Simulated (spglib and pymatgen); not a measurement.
An unreduced description of a crystal follows.

```xyz
7
Lattice="5.2769 -1.9609 0.0000 0.0000 -3.9218 0.0000 9.5544 1.9609 -5.2006" Properties=species:S:1:pos:R:3 pbc="T T T"
C     12.4796    -0.1850    -4.3161
Fe     8.9170    -2.1459    -3.8201
Fe    10.7653    -0.1850    -4.8121
Si     5.8436    -2.1459    -0.5856
Si     9.5612    -4.1068    -2.8459
Y      3.5531    -4.1068    -0.6480
Y      6.5748    -0.1850    -2.7836
```

Determine the space group and list the independent atoms.

Monoclinic, point group 2/m, Pearson symbol mS14; the primitive cell holds 7 atoms. Sites, in one of the equivalent choices of origin:

Space group C2/m (No. 12); a = 10.554 Å, b = 3.922 Å, c = 6.734 Å, α = γ = 90.00°, β = 129.44°

| atom | site | symmetry | x | y | z |
|---|---|---|---|---|---|
| Y | 4i | m | 0.0599 | 0.5000 | 0.2947 |
| Fe | 4i | m | 0.2011 | 0.0000 | 0.0954 |
| Si | 4i | m | 0.1620 | 0.0000 | 0.7173 |
| C | 2a | 2/m | 0.0000 | 0.0000 | 0.0000 |

Structure: Materials Project mp-1025339, relaxed with DFT. By spglib and pymatgen, symprec 0.01 Å.
